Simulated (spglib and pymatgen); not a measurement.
Simulated powder pattern, Cu Kα, λ = 1.54184 Å (kinematic, ideal powder, no thermal factors, no anomalous dispersion; the 14 strongest lines at most, above 1 %, up to 2θ = 90°):

```csv
2θ (°),I/Imax (%)
10.44,27
15.95,24
21.29,20
21.80,98
24.61,29
27.86,100
29.64,50
29.68,62
30.16,25
30.40,22
33.80,25
33.93,29
42.98,21
50.38,20
```

### Question
To which candidate does the pattern belong?
A) Na2Te4MoO12, C2/c (No. 15), a = 17.5316 Å, b = 5.9499 Å, c = 11.4720 Å, α = γ = 90.00°, β = 105.22°
B) Rb2Te(WO4)3, P6₃mc (No. 186), a = b = 7.4221 Å, c = 12.4974 Å, α = β = 90.00°, γ = 120.00°
C) Na2GeTeO6, R3, hexagonal axes (No. 146), a = b = 5.1825 Å, c = 16.1907 Å, α = β = 90.00°, γ = 120.00°
D) Na2Te4WO12, C2/c (No. 15), a = 17.5407 Å, b = 5.8798 Å, c = 11.4664 Å, α = γ = 90.00°, β = 104.88°

### Answer
D, Na2Te4WO12, C2/c (No. 15), a = 17.5407 Å, b = 5.8798 Å, c = 11.4664 Å, α = γ = 90.00°, β = 104.88°

Other candidates: Na2Te4MoO12, DFT-relaxed, Materials Project mp-541918; Rb2Te(WO4)3, DFT-relaxed, Materials Project mp-567014; Na2GeTeO6, DFT-relaxed, Materials Project mp-1221355.

The structure is the DFT-relaxed one (GGA, GGA+U or r2SCAN) of Materials Project entry mp-541917. Worked out with spglib and pymatgen to 0.01 Å.
